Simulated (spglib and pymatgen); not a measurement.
Space group P4/nmm, origin choice 1 (No. 129); a = b = 3.8886 Å, c = 7.0215 Å, α = β = γ = 90.00°

```csv
atom,site,symmetry,x,y,z
Gd,2c,4mm,0.0000,0.5000,0.3252
Co,2a,-4m2,0.0000,0.0000,0.0000
Si,2c,4mm,0.5000,0.0000,0.1747
```

**Question.** Which reflections appear in the electron diffraction pattern down [010]?

**Answer.** one of each Friedel pair, out to 0.67 1/Å (kinematic intensities, thin crystal, no double diffraction; above 0.5 % of the strongest):

```json
[
 {"hkl": "001", "g (1/Å)": "0.142", "d (Å)": "7.022", "I (%)": "6.3"},
 {"hkl": "002", "g (1/Å)": "0.285", "d (Å)": "3.511", "I (%)": "7.2"},
 {"hkl": "101", "g (1/Å)": "0.294", "d (Å)": "3.402", "I (%)": "20"},
 {"hkl": "1 0 -1", "g (1/Å)": "0.294", "d (Å)": "3.402", "I (%)": "20"},
 {"hkl": "102", "g (1/Å)": "0.384", "d (Å)": "2.606", "I (%)": "60"},
 {"hkl": "1 0 -2", "g (1/Å)": "0.384", "d (Å)": "2.606", "I (%)": "60"},
 {"hkl": "003", "g (1/Å)": "0.427", "d (Å)": "2.341", "I (%)": "52"},
 {"hkl": "200", "g (1/Å)": "0.514", "d (Å)": "1.944", "I (%)": "100"},
 {"hkl": "201", "g (1/Å)": "0.534", "d (Å)": "1.874", "I (%)": "1.3"},
 {"hkl": "2 0 -1", "g (1/Å)": "0.534", "d (Å)": "1.874", "I (%)": "1.3"},
 {"hkl": "202", "g (1/Å)": "0.588", "d (Å)": "1.701", "I (%)": "1.5"},
 {"hkl": "2 0 -2", "g (1/Å)": "0.588", "d (Å)": "1.701", "I (%)": "1.5"},
 {"hkl": "104", "g (1/Å)": "0.625", "d (Å)": "1.600", "I (%)": "31"},
 {"hkl": "1 0 -4", "g (1/Å)": "0.625", "d (Å)": "1.600", "I (%)": "31"},
 {"hkl": "203", "g (1/Å)": "0.669", "d (Å)": "1.496", "I (%)": "26"},
 {"hkl": "2 0 -3", "g (1/Å)": "0.669", "d (Å)": "1.496", "I (%)": "26"}
]
```

Coordinates from mp-1077133 of the Materials Project (computed, not measured). By spglib and pymatgen, symprec 0.01 Å.
